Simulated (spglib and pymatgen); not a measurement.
```cif
data_Ga8Lu4Ni4
_chemical_formula_sum 'Lu4 Ga8 Ni4'
_space_group_name_H-M_alt 'Cmcm'
_space_group_IT_number 63
_space_group_name_Hall '-C 2c 2'
_cell_length_a 4.11960
_cell_length_b 9.84148
_cell_length_c 6.58607
_cell_angle_alpha 90.000
_cell_angle_beta 90.000
_cell_angle_gamma 90.000
loop_
_atom_site_label
_atom_site_type_symbol
_atom_site_symmetry_multiplicity
_atom_site_Wyckoff_symbol
_atom_site_fract_x
_atom_site_fract_y
_atom_site_fract_z
_atom_site_occupancy
Lu1 Lu 4 c 0.00000 0.57514 0.25000 1
Ga1 Ga 8 f 0.00000 0.13930 0.55261 1
Ni1 Ni 4 c 0.00000 0.29205 0.25000 1
```

Problem. Decompose the zone-centre vibrations into irreducible representations and say which are IR or Raman active.

Solution. Point group mmm, 8 atoms in the primitive cell, 24 modes. Γ = 4Ag + 3B1g + B2g + 4B3g + Au + 4B1u + 4B2u + 3B3u. Acoustic: B1u + B2u + B3u. IR active: 3B1u + 3B2u + 2B3u. Raman active: 4Ag + 3B1g + B2g + 4B3g. Silent: Au. (Labels as in phonopy's character tables, standard setting.)

The structure is the DFT-relaxed one (GGA, GGA+U or r2SCAN) of Materials Project entry mp-1025552. (spglib and pymatgen; tolerance 0.01 Å.)
